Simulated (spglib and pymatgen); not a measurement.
# Ba2EuNbO6: one structure

```cif
data_Ba4Eu2Nb2O12
_chemical_formula_sum 'Ba4 Eu2 Nb2 O12'
_space_group_name_H-M_alt 'I4/m'
_space_group_IT_number 87
_space_group_name_Hall '-I 4'
_cell_length_a 6.07280
_cell_length_b 6.07280
_cell_length_c 8.70633
_cell_angle_alpha 90.000
_cell_angle_beta 90.000
_cell_angle_gamma 90.000
loop_
_atom_site_label
_atom_site_type_symbol
_atom_site_symmetry_multiplicity
_atom_site_Wyckoff_symbol
_atom_site_fract_x
_atom_site_fract_y
_atom_site_fract_z
_atom_site_occupancy
Ba1 Ba 4 d 0.00000 0.50000 0.25000 1
Eu1 Eu 2 a 0.00000 0.00000 0.00000 1
Nb1 Nb 2 b 0.00000 0.00000 0.50000 1
O1 O 8 h 0.30900 0.22574 0.00000 1
O2 O 4 e 0.00000 0.00000 0.26666 1
```

Task: Compute the powder pattern for Cu Kα radiation (λ = 1.54184 Å).

Result: Simulated powder pattern, Cu Kα, λ = 1.54184 Å (kinematic, ideal powder, no thermal factors, no anomalous dispersion; the 30 strongest lines at most, above 1 %, up to 2θ = 90°):

```tsv
2θ (°)	I/Imax (%)	hkl
17.81	2.6	(101)
29.21	100	(112)
29.42	52	(200)
34.25	1.1	(103)
34.60	2.8	(211)+(121)
36.06	2.7	(202)
41.49	16	(004)
42.08	28	(220)
45.76	1.7	(213)+(123)
51.67	21	(204)
52.05	43	(132)+(312)
60.58	18	(224)
61.03	8.5	(400)
68.22	9.2	(116)
69.08	8.2	(332)
69.18	10	(420)+(240)
76.50	8.6	(404)
83.50	11	(136)+(316)
84.00	12	(424)+(244)
84.30	10	(512)+(152)
```

The structure is the DFT-relaxed one (GGA, GGA+U or r2SCAN) of Materials Project entry mp-13323. Analysis: spglib and pymatgen, 0.01 Å.
